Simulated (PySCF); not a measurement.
Input file for PySCF: R-B3LYP/3-21G on CH5BOS (SMILES CB(O)S).

```python
from pyscf import gto, scf, dft, mp
from pyscf.data.elements import chemcore

mol = gto.M(
    atom='''
    C    -1.03826666   -0.34017732   -0.09726556
    B     0.31533750    0.37373307    0.23907562
    O     0.31170392    1.70921533    0.50613757
    S     1.91979051   -0.51750634    0.29218591
    H    -1.25531983   -1.12969448    0.62753177
    H    -0.99781148   -0.82289931   -1.07734476
    H    -1.87180718    0.36349427   -0.09559274
    H     1.16962923    2.09722574    0.70844633
    H     1.44674400   -1.73339097   -0.01986687
    ''',
    basis='3-21g',
    charge=0, spin=0, verbose=3, max_memory=1800)
mf = dft.RKS(mol, xc='b3lyp')
mf.conv_tol = 1e-8
mf.max_cycle = 100
mf.kernel()
if not mf.converged:
    mf = mf.newton().run(mf.mo_coeff, mf.mo_occ)
```

Problem. What total energy does the run end on?

Solution. -536.7342 hartree.
